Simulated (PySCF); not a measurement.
Gas-phase reaction: MoO3 + 3 OH → MoO2(OH)2 + HO2

Energies from PySCF, thermal terms from the rigid-rotor harmonic-oscillator model, ideal gas at 1 bar. S°(298 K) at PBE0/def2-TZVP differs from the NASA 1993 table for MoO3 (+7 J/mol/K); whether the harmonic model or the table's entry is off was not settled. † marks an energy on the PBE0/def2-TZVP geometry and frequencies. MP2 freezes the core. Open shells (unrestricted): OH (multiplicity 2, electronic degeneracy 4), HO2 (multiplicity 2); the rest are closed-shell singlets. Spin-orbit splitting is ignored; it lowers the true energy and changes the entropy of OH. B3LYP is the form with VWN-RPA correlation. Mo: scalar-relativistic def2 core potential, no spin-orbit coupling. No R ln 2 is added for the mirror-image form of MoO2(OH)2. MP2 isn't extrapolated to the basis-set limit; its ΔH°(298 K) is -591.9 kJ in def2-SVP and -604.5 kJ in def2-TZVPP. The harmonic model lacks anharmonicity and excited electronic states, which grow with temperature; levels with a mode under 35 cm⁻¹ are left out. Strong static correlation: MoO3.

ΔH° and ΔS° at 298 K: B3LYP/def2-TZVP† -623 kJ, -277 J/K; BLYP/def2-TZVP† -634 kJ, -277 J/K; HF/def2-TZVP† -405 kJ, -277 J/K; MP2/def2-TZVPP† -605 kJ, -277 J/K.

Question: With the heat capacities included, give log10 K (1 bar) at 500, 600, 1000, 1400, 1800 K from B3LYP/def2-TZVP†, BLYP/def2-TZVP†, HF/def2-TZVP†, MP2/def2-TZVPP†.

Answer: 
| T (K) | B3LYP/def2-TZVP† | BLYP/def2-TZVP† | HF/def2-TZVP† | MP2/def2-TZVPP† |
|---|---|---|---|---|
| 500 | 50.6 | 51.7 | 27.9 | 48.7 |
| 600 | 39.7 | 40.7 | 20.8 | 38.1 |
| 1000 | 18.1 | 18.7 | 6.7 | 17.1 |
| 1400 | 8.9 | 9.3 | 0.8 | 8.2 |
| 1800 | 3.9 | 4.2 | -2.5 | 3.3 |
